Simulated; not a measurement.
Worked sum: formation energy of Ca4IrO6 (R-3c) from the elements

We look at the formation energy of Ca4IrO6 (R-3c) from the elements. Reaction: Ir (fcc) + 4 Ca (fcc) + 3 O2 (gas) → Ca4IrO6 (R-3c). A negative value means that the right-hand side lies lower. The value is per atom of the solid.

Ca4IrO6 (R-3c), 22 atoms in the cell; this is a cell whose start was taken from, or built on, an entry of a structure database, and that this text hasn't matched to a measured one; metallic (partly filled levels) with PBE; spin state with PBE: parallel moments, net moment 2.0 μB a cell. Conventional cell: a = 9.412 Å, b = 9.412 Å, c = 11.221 Å, α = 90.00°, β = 90.00°, γ = 120.00°.

Setting: static, neutral cells (PAW) whose structures rest at the PBE level. The program runs with its default PAW set. Other levels take these structures. The lattices are those relaxed with PBE, so at other levels the solids can be strained, which adds to the spread. Larger cells are relaxed from a start prepared with the learned potential CHGNet, on a coarser mesh till forces fall under 0.03 eV/Å, which some starts already meet. A dispersion term (D3(BJ), or D4 for r2SCAN) was computed beside these levels and is taken off wherever the name lacks it. The PAW files were made for PBE and serve at the other functionals too. Space groups of crystals are read within 0.01 Å. Spin-orbit coupling is left out. No Hubbard U is applied. Spin states are those reached from the starting moments, not proven ground states. Where moments are parallel, another order may lie lower.

Total energies of the cells in eV, at zero smearing width. They compare only within one column; the weights balance every element.

```
cell            atoms  weight        r2SCAN          RPBE
--------------  -----  ------  ------------  ------------
Ca4IrO6 (R-3c)     22      +1  -45319.63547  -45318.05059
Ir (fcc)            1      −2  -11948.71719  -11948.75228
Ca (fcc)            1      −8   -1821.67356   -1821.20931
O2 (gas)            2      −6   -1131.96020   -1133.88935
```

r2SCAN: (-45319.63547) − 2 × (-11948.71719) − 8 × (-1821.67356) − 6 × (-1131.96020) = -57.051 eV; dividing by 22 atoms gives -2.59 eV/atom.

RPBE: (-45318.05059) − 2 × (-11948.75228) − 8 × (-1821.20931) − 6 × (-1133.88935) = -47.535 eV; dividing by 22 atoms gives -2.16 eV/atom.

What follows from the r2SCAN value: A formula unit of Ca4IrO6 has 11 atoms, so it forms with -2.5932 × 11 = -28.525 eV, or -2752.2 kJ/mol at 96.485 kJ/mol per eV.
